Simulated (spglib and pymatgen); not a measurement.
**LiErGe structure problem**

```
CELL_PARAMETERS angstrom
      6.97215     0.00000     0.00000
     -3.48607     6.03806     0.00000
      0.00000     0.00000     4.19522
ATOMIC_POSITIONS crystal
  Li 0.23306 0.00000 0.50000
  Li 0.76694 0.76694 0.50000
  Li 0.00000 0.23306 0.50000
  Er 0.00000 0.57558 0.00000
  Er 0.57558 0.00000 0.00000
  Er 0.42442 0.42442 0.00000
  Ge 0.33333 0.66667 0.50000
  Ge 0.66667 0.33333 0.50000
  Ge 0.00000 0.00000 0.00000
```

### Question
Convert this structure to an XYZ file.

### Answer

```xyz
9
Lattice="6.9721 0.0000 0.0000 -3.4861 6.0381 0.0000 0.0000 0.0000 4.1952" Properties=species:S:1:pos:R:3 pbc="T T T"
Li     1.6249     0.0000     2.0976
Li     2.6736     4.6308     2.0976
Li    -0.8125     1.4072     2.0976
Er    -2.0065     3.4754     0.0000
Er     4.0130     0.0000     0.0000
Er     1.4796     2.5627     0.0000
Ge     0.0000     4.0254     2.0976
Ge     3.4861     2.0127     2.0976
Ge     0.0000     0.0000     0.0000
```

The structure is the DFT-relaxed one (GGA, GGA+U or r2SCAN) of Materials Project entry mp-13474. By spglib and pymatgen, symprec 0.01 Å.
